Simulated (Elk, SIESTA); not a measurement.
An Elk input for a self-consistent single point of FeH3 (Pm-3n, 8 atoms in the cell) (DFT, LDA (PW92), all-electron FP-LAPW, Elk's shipped species files, default APW+lo basis):

```
tasks
  0

xctype
  3

spinpol
  .true.

reducebf
  0.5

rgkmax
  7.0

rmtscf
  0.85

nempty
  12

stype
  0

swidth
  0.00183747

scale
  1.889726125

avec
    3.2847300000    0.0000000000    0.0000000000
    0.0000000000    3.2847300000    0.0000000000
    0.0000000000    0.0000000000    3.2847300000

sppath
  'species/'

atoms
  2   : nspecies
  'Fe.in'   : spfname
  2   : natoms; atposl, bfcmt below
  0.5000000000  0.5000000000  0.5000000000    0.0 0.0 -4.0
  0.0000000000  0.0000000000  0.0000000000    0.0 0.0 -4.0
  'H.in'   : spfname
  6   : natoms; atposl, bfcmt below
  0.5000000000  0.0000000000  0.7500000000    0.0 0.0 0.0
  0.5000000000  0.0000000000  0.2500000000    0.0 0.0 0.0
  0.7500000000  0.5000000000  0.0000000000    0.0 0.0 0.0
  0.2500000000  0.5000000000  0.0000000000    0.0 0.0 0.0
  0.0000000000  0.7500000000  0.5000000000    0.0 0.0 0.0
  0.0000000000  0.2500000000  0.5000000000    0.0 0.0 0.0

ngridk
  8 8 8
```

Question: Write the same calculation as an input for SIESTA.

Answer: One input that does it (others would too):

```
# files in the folder: Fe.psml H.psml (PseudoDojo LDA standard)
SystemName  FeH3
SystemLabel feh3

NumberOfAtoms                8
NumberOfSpecies              2
%block ChemicalSpeciesLabel
  1 26 Fe
  2 1 H
%endblock ChemicalSpeciesLabel
LatticeConstant              1.0 Bohr
%block LatticeVectors
     6.207240093    0.000000000    0.000000000
     0.000000000    6.207240093    0.000000000
     0.000000000    0.000000000    6.207240093
%endblock LatticeVectors
AtomicCoordinatesFormat      Fractional
%block AtomicCoordinatesAndAtomicSpecies
     0.500000000    0.500000000    0.500000000  1
     0.000000000    0.000000000    0.000000000  1
     0.500000000    0.000000000    0.750000000  2
     0.500000000    0.000000000    0.250000000  2
     0.750000000    0.500000000    0.000000000  2
     0.250000000    0.500000000    0.000000000  2
     0.000000000    0.750000000    0.500000000  2
     0.000000000    0.250000000    0.500000000  2
%endblock AtomicCoordinatesAndAtomicSpecies

XC.functional                LDA
XC.authors                   PW92
PAO.BasisSize                DZP
PAO.EnergyShift              0.005 Ry
MeshCutoff                   350 Ry
%block kgrid.MonkhorstPack
    8   0   0  0.0
    0   8   0  0.0
    0   0   8  0.0
%endblock kgrid.MonkhorstPack
OccupationFunction           MP
OccupationMPOrder            0
ElectronicTemperature        0.05 eV
Spin                         polarized
%block DM.InitSpin
  1 +4.00
  2 +4.00
  3 +0.00
  4 +0.00
  5 +0.00
  6 +0.00
  7 +0.00
  8 +0.00
%endblock DM.InitSpin

MaxSCFIterations             150
SCF.Mixer.Method             Pulay
SCF.Mixer.Weight             0.1
SCF.Mixer.History            8
SCF.DM.Tolerance             1.0E-04
Diag.ParallelOverK           true
WriteForces                  true
Charge.Mulliken              end
```

Basis, cutoffs, solver keys and any potentials are the target program's own. This input uses DFT, LDA PW92, numerical atomic orbitals DZP, PseudoDojo LDA standard norm-conserving potentials (rewritten from UPF to PSML). LDA parametrisations can differ slightly between programs. Both were run: size of the net moment 0.00 μB/atom in Elk and 0.08 in SIESTA.

On SIESTA: the starting cell comes from a database of computed structures (which also holds hypothetical and non-ambient phases and stackings), without a prior relaxation at this level. The moments shrank to a small part of their start, a low-spin state that need not be the lowest. Values carry the incompleteness of an atom-centred basis. With a pressure of about -14 GPa the cell is away from its equilibrium volume at this level.

On Elk: the starting cell comes from a database of computed structures (which also holds hypothetical and non-ambient phases and stackings), without a prior relaxation at this level. The starting moments vanished: the run ended non-magnetic, which need not be the lowest state. Values depend on the basis (sphere radii, cutoffs, local orbitals), which need not be converged.
